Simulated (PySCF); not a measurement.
Gas-phase reaction: 2 SnH4 + Cl2 = 2 SnHCl + 6 H

Computed with PySCF (xtb for GFN2) and rigid-rotor harmonic-oscillator thermochemistry at 1 bar. † marks an energy on the PBE0/def2-TZVP geometry and frequencies; other levels use their own. MP2 and CCSD(T) freeze the core. Open shells (unrestricted): H (multiplicity 2); the rest are closed-shell singlets. GFN2 has no spin-polarisation term. B3LYP is the form with VWN-RPA correlation. Sn: scalar-relativistic def2 core potential, no spin-orbit coupling. SnHCl: computed as isolated molecules; such fragments, hydroxides, amides, oligomers or adducts are transient or little studied in the gas. MP2 isn't extrapolated to the basis-set limit; its ΔH°(298 K) is 920.4 kJ in def2-SVP and 955.9 kJ in def2-TZVPP. CCSD(T) isn't extrapolated to the basis-set limit; its ΔH°(298 K) is 992.7 kJ in def2-SVP and 1053.4 kJ in def2-TZVPP. The harmonic model lacks anharmonicity and excited electronic states, which grow with temperature; levels with a mode under 35 cm⁻¹ are left out.

| level | ΔE electronic, kJ | ΔH°(298 K), kJ | ΔS°(298 K), J/K | ΔG°(1200 K), kJ |
|---|---|---|---|---|
| B3LYP/def2-TZVP† | 1100 | 1020 | 556 | 311 |
| BLYP/def2-TZVP† | 1062 | 982 | 556 | 274 |
| CCSD(T)/def2-SVP† | 1073 | 993 | 556 | 284 |
| CCSD(T)/def2-TZVPP† | 1134 | 1053 | 556 | 345 |
| GFN2-xTB | 1203 | 1120 | 562 | 402 |
| MP2/def2-SVP† | 1000 | 920 | 556 | 212 |
| MP2/def2-TZVPP† | 1036 | 956 | 556 | 247 |
| PBE/def2-TZVP† | 1058 | 977 | 556 | 269 |
| PBE0/def2-QZVP† | 1080 | 1000 | 556 | 291 |
| r2SCAN/def2-TZVP† | 1097 | 1017 | 556 | 308 |
| LDA/def2-TZVP† | 1254 | 1174 | 556 | 465 |
ΔH° is lowest at MP2/def2-SVP† and highest at LDA/def2-TZVP†. No reference value is set beside these.
